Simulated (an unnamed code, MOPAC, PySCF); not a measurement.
Series: H2E=E'H2. Isolated molecules, 0 K electronic values unless said otherwise. One relaxed conformer stands for each flexible species; it need not be the lowest. Strings in code marks are SMILES.

Quantity: vertical ionisation energy (energy after one electron is removed minus that of the parent at the parent's geometry), in eV. The restricted reference of `C=[SiH2]`, `[CH2]=[GeH2]`, `[SiH2]=[SiH2]` and `[CH2]=[SnH2]` is unstable towards unrestricted orbitals.

Level 1: CAM-B3LYP-D3(BJ)/def2-TZVP (PySCF)
Level 2: minus the HOMO energy of AM1 // CAM-B3LYP-D3(BJ)/def2-TZVP (MOPAC)
Level 3: minus the HOMO energy of TPSSh-D3(BJ)/def2-TZVP // CAM-B3LYP-D3(BJ)/def2-TZVP (PySCF)
Level 4: HF/def2-TZVPP // CAM-B3LYP-D3(BJ)/def2-TZVP (unnamed code)

| species | level 1 | level 2 | level 3 | level 4 |
|---|---|---|---|---|
| `BN` | 11.42 | 10.92 | … | 9.67 |
| `C=[NH2+]` | 21.29 | 20.01 | 17.41 | 19.34 |
| `C=[SiH2]` | … | 9.23 | 6.08 | 7.30 |
| `[SiH2]=[SiH2]` | 7.98 | 8.64 | 5.60 | … |
| `[CH2]=[SnH2]` | 8.00 | 6.86 | … | 6.45 |
| `[NH2][AlH2]` | 10.16 | 10.43 | 6.81 | … |
| `[CH2]=[GeH2]` | 8.61 | 8.99 | … | 7.09 |
| `[NH2][GaH2]` | … | 10.49 | … | 8.20 |

Task: Complete the blanks.

Result: 
- `BN`, level 3: 7.89
- `C=[SiH2]`, level 1: 8.79
- `[SiH2]=[SiH2]`, level 4: 6.81
- `[CH2]=[SnH2]`, level 3: 5.60
- `[NH2][AlH2]`, level 4: 8.54
- `[CH2]=[GeH2]`, level 3: 5.95
- `[NH2][GaH2]`, level 1: 9.85
- `[NH2][GaH2]`, level 3: 6.64
